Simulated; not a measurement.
**AlH3 (R-3c): G0W0 under other settings**

A base run on AlH3 (R-3c), then changed inputs.

Program: an electronic-structure code. Level of theory: G0W0 on r2SCAN, plane waves, PAW. Results are calculated unless marked as measured.

## (1) Set-up

The structure is trigonal, space group R-3c (No. 167). The conventional cell has a = 4.449 Å, b = 4.449 Å, c = 11.804 Å, α = 90.00°, β = 90.00°, γ = 120.00°. Al has 6 H at 1.72 Å nearest. Nearest to H lie 2 Al at 1.72 Å. Farther neighbours are not listed.

The cell and positions come from the Crystallography Open Database and are kept as given unless a step says otherwise. The default PAW set here is soft_2. Its files were made with PBE.

## (2) The base run: 4×4×4 mesh, 99 empty bands, screening to 75 eV

G0W0 replaces the xc potential by the self-energy, built once from these orbitals. Only a window of levels is corrected, while the sums run over the empty bands that the input names.

input.yaml

```yaml
crystal:
  lattice:
    - [2.22465, 1.2844022764, 3.9345666667]
    - [-2.22465, 1.2844022764, 3.9345666667]
    - [0.0, -2.5688045527, 3.9345666667]
  atoms:
    - { symbol: Al, position: [0.0, 0.0, 0.0] }
    - { symbol: Al, position: [0.5, 0.5, 0.5] }
    - { symbol: H, position: [0.878, 0.622, 0.25] }
    - { symbol: H, position: [0.25, 0.878, 0.622] }
    - { symbol: H, position: [0.622, 0.25, 0.878] }
    - { symbol: H, position: [0.122, 0.378, 0.75] }
    - { symbol: H, position: [0.75, 0.122, 0.378] }
    - { symbol: H, position: [0.378, 0.75, 0.122] }
kpoints:
  mp_grid: { grid: [4, 4, 4] }
hamiltonian:
  xc: r2scan
scf:
  occupations: { method: fixed }
gw:
  n_empty_bands: 99
  ecut_chi: 75
  qp_bands: [v2, c2]
  qp_kpoints: band_edges
  screening: { model: contour_deformation }
```

On the command line:

```sh
dft run input.yaml --threads 3 --pin off --max-ram 64512MiB --backend cuda --events-out ev --progress --plain --runs-dir out --devices 1 --max-vram 24GiB  # rebuilt from the run's record
```

Numbers of over 12 decimals in the logs are rounded to 6 here.

Output:

```text
GPUs: using 1 of 1 available (devices: 1).
Engine: dft, x86_64-unknown-linux-gnu
Pseudopotentials: kind: paw
Pseudopotential: Al, paw, valence charge 3, recommended cutoff 500 eV (meta_gga), Al.paw
Pseudopotential: H, paw, valence charge 1, recommended cutoff 500 eV (meta_gga), H.paw
Functional definition: r2SCAN
  parameter k0 = 0.174
  parameter k1 = 0.065
  parameter a1 = 4.9479
  exchange = r2scan_x(k0 = k0, k1 = k1, a1 = a1)
  correlation = r2scan_c
device memory: the entry about to start is reckoned to put 0.8 GiB on a device that reports 65.5 GiB free (of which the cap on the GPU budget leaves the run 24.0 GiB)
GPU FFT provider: cuFFT
GPU libraries: cuBLAS 13.8.2, cuFFT 12.4.0, cuSOLVER 12.3.4
Crystal: 8 atoms, lattice volume = 67.454 Å³
Basis set: ecut = 500 eV, 1701 PW (Γ), exchange–correlation on 144×144×144 points (64 copies of the dense FFT grid, shifted against one another)
Bands: 14, of which v1, the nominal top of the filled ones, is band 6 counted from 1 (5 counted from 0)
Symmetry: 12 space group operations
Space group: R-3c (ITA 167), of the structure as read, at distance tolerance 4.1e-5 Å
k-points: 13 of 64
Non-local potential: Al, projectors of the file, l = 0: 2, l = 1: 2, l = 2: 1
Non-local potential: H, projectors of the file, l = 0: 2, l = 1: 1
PAW form: soft (Blöchl's): semilocal exchange-correlation on the pseudo side does not see the compensation charge
PAW frozen core: Al, regenerated for the run's functional (the file was generated under x = pbe(κ = 0.804, μ = 0.219515), c = pbe(β = 0.066725))
PAW one-centre angular grid: Al, 302 points (default); XC on 160 Gauss nodes
PAW one-centre angular grid: H, 302 points (default); XC on 160 Gauss nodes
Initial density: superposition of atomic densities (neutral atoms: chi_scale 0, normalization atom), corrected by the library's trained network
Initial wavefunctions: pseudopotential atomic-orbital guess
GPU buffer pool allocated for 46656 grid points (all kernels)
GPU transforms: local potential and band sums: pruned to the plane-wave sphere, on 36×36×36
Functional: x = r2scan, c = r2scan; τ floored in thin density (d = 2e-4 eV/Å³)
SCF iter   1: F=—  HF=-1177.011571 eV  |F-HF|=—  |Δ(HF+E_count)|=         —  Δρ=4.14e-3  dr2=1.16e-2  dr2_τ=3.12e-2  ethr=1.77e-3  ⟨swp⟩=4.2  Hψ=956  notcnv=0  defer=63
preconditioner: auto → none  [insulator: Δε(μ)=2.806 eV  Ē_g=12.013 eV  n_scr=14 (ndim 8)  ℏωp=15.7 eV  f_vac=0.000  ε∞_Penn≈2.7]
SCF iter   2: F=—  HF=-1177.041457 eV  |F-HF|=—  |Δ(HF+E_count)|=   2.99e-2  Δρ=3.34e-3  dr2=6.81e-3  dr2_τ=5.96e-5  ethr=9.69e-5  ⟨swp⟩=2.1  Hψ=399  notcnv=0  defer=70
SCF iter   3: F=—  HF=-1177.041159 eV  |F-HF|=—  |Δ(HF+E_count)|=   2.99e-4  Δρ=2.08e-3  dr2=2.34e-3  dr2_τ=3.86e-5  ethr=5.67e-5  ⟨swp⟩=2.0  Hψ=234  notcnv=0  defer=78
[...]
E_vpaw       = -11.058020  (= ΣTr[D̂ρ^β])
  E_aug_tail   = -0.002799  (compensation charges beyond the density's cutoff)
  E_vtau       = 5.787986  (kinetic-family band-sum trace: ∫τ·v_τ [+ j·A + Jᵃ·Aᵃ] dr)
  E_ewald      = -189.159750
  E_core_change = -0.120216  (= ΣΔE_core)
  E_smearing   = -0.000000  (= −TS)
  E_closure    = 0.000000  (closes the sum)
  Σ components = -1177.041654   (vs F -1177.041654, Δ=0.00e0)
--- Band table (eV; the first three rows and the last of 13) ---
  k-point 0: bands = [... 2 lower, -1.0295, -1.0295, 0.6783, 0.6783, 3.7250, 7.3563, 7.4027, 7.4027, ... 4 higher]
  k-point 1: bands = [... 2 lower, -1.4079, -1.1053, 0.0303, 0.2687, 4.7355, 6.5135, 7.3820, 7.8934, ... 4 higher]
  k-point 2: bands = [... 2 lower, -0.9543, -0.9543, -0.5907, -0.5907, 5.3978, 5.3978, 9.1016, 9.1016, ... 4 higher]
  k-point 12: bands = [... 2 lower, -0.4932, -0.4932, -0.4932, -0.4932, 6.3367, 6.3367, 9.8990, 9.8990, ... 4 higher]
--- G₀W₀: contour deformation, 6 samples at zero and on the imaginary axis and 2 off it, 64 q-points, 99 empty bands' worth ---
  eigenvalues of the whole cell's RPA ε∞ on this k-mesh (on a slab, of 1 + 4πα/V) = 3.6507, 3.6507, 3.8032; static W/v taken at q = 0 is 0.270328
  bands read: the sum over 105 bands ends inside a degenerate multiplet in 4 slots, whose members it reads at an even weight; the widest, k=2: bands 105 to 106 (counted from 1) at 1/2 each
  gw.qp_kpoints: band_edges: 11 of 13 stored k-points solved, in 1 pass; an edge of the gap read off the rows below is read off those points alone
    valence top: of the k-points left out ik 7 came nearest to being solved in a further pass, in band 5 (counted from 1, as in the quasiparticle table): it holds the edge there only if its correction is more favourable than any solved in that band by at least 0.521 eV; those differ by 0.152 eV
    conduction bottom: of the k-points left out ik 7 came nearest to being solved in a further pass, in band 7 (counted from 1, as in the quasiparticle table): it holds the edge there only if its correction is more favourable than any solved in that band by at least 1.303 eV; those differ by 0.299 eV
    ik  band        ε_KS         Σx   Σc(E_QP)       V_xc       Z   E_QP_lin       E_QP  E_QP is
     0     5      0.6783   -15.8667     2.3778   -12.5638  0.7924    -0.2560    -0.2467  root
     0     6      0.6783   -15.8667     2.3778   -12.5638  0.7924    -0.2560    -0.2467  root
     0     7      3.7250    -7.8247    -3.3439   -11.9249  0.8183     4.4856     4.4813  root
     0     8      7.3563    -3.5424    -3.8430    -7.8542  0.8253     7.8273     7.8252  root
     1     5      0.0303   -15.9421     2.5050   -12.4734  0.7871    -0.9443    -0.9333  root
     1     6      0.2687   -16.0051     2.4480   -12.6097  0.7893    -0.6888    -0.6786  root
     1     7      4.7355    -7.1879    -3.4652   -11.3886  0.8176     5.4753     5.4709  root
     1     8      6.5135    -5.5211    -3.7503    -9.9362  0.8177     7.1825     7.1783  root
[...]
12     5     -0.4932   -16.2520     2.6476   -12.6168  0.7821    -1.4933    -1.4808  root
    12     6     -0.4932   -16.2520     2.6476   -12.6168  0.7821    -1.4933    -1.4808  root
    12     7      6.3367    -5.7619    -3.7594   -10.1770  0.8183     6.9965     6.9924  root
    12     8      6.3367    -5.7619    -3.7594   -10.1770  0.8183     6.9965     6.9924  root
[key lines of the parts left out:]
SCF converged after 6 iterations
Free energy (F): -1177.041654 eV
Fermi energy:    0.759845 eV
```

Elapsed: 6.1 s, on 1 × NVIDIA H100 80GB HBM3 (shared by 3 runs) with 3 threads of AMD EPYC 7R13 (Zen 3), shared host; peak memory 1.2 GiB; 7.9 s of CPU time.

Reading the cycles: dr2 is the Hartree energy of the density residual (eV), the measure of convergence; HF is the Harris–Foulkes estimate of the energy, which meets the free energy F at convergence.

Numbers from this step:

| Property | Result |
| --- | --- |
| bands summed | 105 |
| RPA ε∞ on this mesh (eigenvalues) | 3.651, 3.651, 3.803 |
| plane waves in the screening matrix | 101 |
| q-points in the mesh | 64 |
| G0W0 gap on the mesh | 4.637 eV |
| k of the valence top | 0, 0.25, 0.25 |
| k of the conduction bottom | 0, 0, 0 |
| starting gap on the mesh | 2.965 eV |
| Z at the valence top | 0.7939 |
| Z at the conduction bottom | 0.8183 |
| least direct G0W0 gap on the computed points | 4.728 eV |

The gap on the mesh goes from 2.97 eV to 4.64 eV, a correction of +1.67 eV. Between the two edge states, bare exchange in place of the xc potential would open the gap by 7.32 eV, and correlation takes back 5.65 eV.

## (3) Variant: guard bands

input.yaml, as its differences from that of step 2:

```diff
@@ -21,4 +21,4 @@
 gw:
-  n_empty_bands: 99
-  ecut_chi: 75
+  n_empty_bands: 109
+  ecut_chi: 80
   qp_bands: [v2, c2]
@@ -26 +26,2 @@
   screening: { model: contour_deformation }
+  n_guard_bands: 0
```

Output:

```text
GPUs: using 1 of 1 available (devices: 1).
[...]
GPU FFT provider: cuFFT
GPU libraries: cuBLAS 13.8.2, cuFFT 12.4.0, cuSOLVER 12.3.4
Crystal: 8 atoms, lattice volume = 67.454 Å³
Basis set: ecut = 500 eV, 1701 PW (Γ), exchange–correlation on 144×144×144 points (64 copies of the dense FFT grid, shifted against one another)
Bands: 14, of which v1, the nominal top of the filled ones, is band 6 counted from 1 (5 counted from 0)
[... 1 set-up line left out ...]
[...]
k-points: 13 of 64
[...]
GPU buffer pool allocated for 46656 grid points (all kernels)
[...]
SCF iter   1: F=—  HF=-1177.011571 eV  |F-HF|=—  |Δ(HF+E_count)|=         —  Δρ=4.14e-3  dr2=1.16e-2  dr2_τ=3.12e-2  ethr=1.77e-3  ⟨swp⟩=4.2  Hψ=956  notcnv=0  defer=63
[...]
SCF iter   6: F=-1177.041654 eV  HF=-1177.041653 eV  |F-HF|=1.07e-7  |Δ(HF+E_count)|=   4.02e-7  Δρ=1.38e-5  dr2=9.16e-8  dr2_τ=1.62e-9  ethr=8.33e-10  ⟨swp⟩=5.9  Hψ=1101  notcnv=0
SCF 1 converged in 6 iterations: F = -1177.041654 eV  dr2 = 9.16e-8
[...]
NSCF: frozen V_eff on 13 k-points, pencils in batches of 32, up to order 56
[...]
NSCF: frozen V_eff on 13 k-points
G₀W₀ screening: q 1/13
[... further progress lines ...]
[...]
SCF converged after 6 iterations
Free energy (F): -1177.041654 eV
[...]
Internal energy: -1177.041654 eV  (E = F + TS)
E sigma→0 (E₀):  -1177.041654 eV
Fermi energy:    0.759845 eV
[...]
--- Band table (eV; the first three rows and the last of 13) ---
  k-point 0: bands = [... 2 lower, -1.0295, -1.0295, 0.6783, 0.6783, 3.7250, 7.3563, 7.4027, 7.4027, ... 4 higher]
  k-point 1: bands = [... 2 lower, -1.4079, -1.1053, 0.0303, 0.2687, 4.7355, 6.5135, 7.3820, 7.8934, ... 4 higher]
  k-point 2: bands = [... 2 lower, -0.9543, -0.9543, -0.5907, -0.5907, 5.3978, 5.3978, 9.1016, 9.1016, ... 4 higher]
  k-point 12: bands = [... 2 lower, -0.4932, -0.4932, -0.4932, -0.4932, 6.3367, 6.3367, 9.8990, 9.8990, ... 4 higher]
[...]
0     5      0.6783   -15.8667     2.3447   -12.5638  0.7918    -0.2898    -0.2798  root
     0     6      0.6783   -15.8667     2.3447   -12.5638  0.7918    -0.2898    -0.2798  root
     0     7      3.7250    -7.8247    -3.3601   -11.9249  0.8183     4.4692     4.4652  root
     0     8      7.3563    -3.5424    -3.8557    -7.8542  0.8252     7.8145     7.8125  root
     1     5      0.0303   -15.9421     2.4746   -12.4734  0.7866    -0.9754    -0.9637  root
     1     6      0.2687   -16.0051     2.4165   -12.6097  0.7887    -0.7210    -0.7101  root
     1     7      4.7355    -7.1879    -3.4822   -11.3886  0.8174     5.4582     5.4540  root
     1     8      6.5135    -5.5211    -3.7657    -9.9362  0.8176     7.1669     7.1629  root
[...]
12     5     -0.4932   -16.2520     2.6188   -12.6168  0.7816    -1.5228    -1.5096  root
    12     6     -0.4932   -16.2520     2.6188   -12.6168  0.7816    -1.5228    -1.5096  root
    12     7      6.3367    -5.7619    -3.7743   -10.1770  0.8182     6.9814     6.9775  root
    12     8      6.3367    -5.7619    -3.7743   -10.1770  0.8182     6.9814     6.9775  root
```

It took 8 s on 1 × NVIDIA H100 80GB HBM3 (shared by 3 runs) with 3 threads; peak memory 1.2 GiB; 11 s of CPU time.

The G0W0 gap on the mesh is 4.653 eV.

Against the base:

| setting | base | variant |
| --- | --- | --- |
| empty bands | 99 | 109 |
| screening cutoff (eV) | 75 | 80 |
| n guard bands | - | 0 |

| quantity | variant | base |
| --- | --- | --- |
| starting gap on the mesh | 2.965 | 2.965 |
| G0W0 gap on the mesh | 4.653 | 4.637 |
| least direct G0W0 gap on the computed points | 4.745 | 4.728 |
| Z at the valence top | 0.793 | 0.794 |
| Z at the conduction bottom | 0.818 | 0.818 |

## (4) Summary of results

* base: 4.64 eV, 6.1 s
* guard bands: 4.65 eV, 8 s

What this shows: Guard bands: the gap moves by +0.02 eV. The variant differs from the base in empty bands, screening cutoff and n guard bands together, so the change can't be laid to one of them. All runs here use a coarse mesh and modest cutoffs; they test settings and are not final values.

[Paths, hosts, dates, memory and timing lines, banners, echoed tables and standing remarks are left out of the program output.]

[Logs are printed without paths, hosts, clocks, repeated set-up lines and the standing remarks that a program may print on its own settings, such as how far it seeks lower states.]

[Runs of the session that timed out or met a known fault of the program may be left out.]

[Cells called generated may have been cut or substituted from an entry of the Crystallography Open Database or the Materials Project.]

[Hosts, paths, dates, database ids (printed as entryN), source tags and the programs' standing remarks are cut or masked in the printed files.]
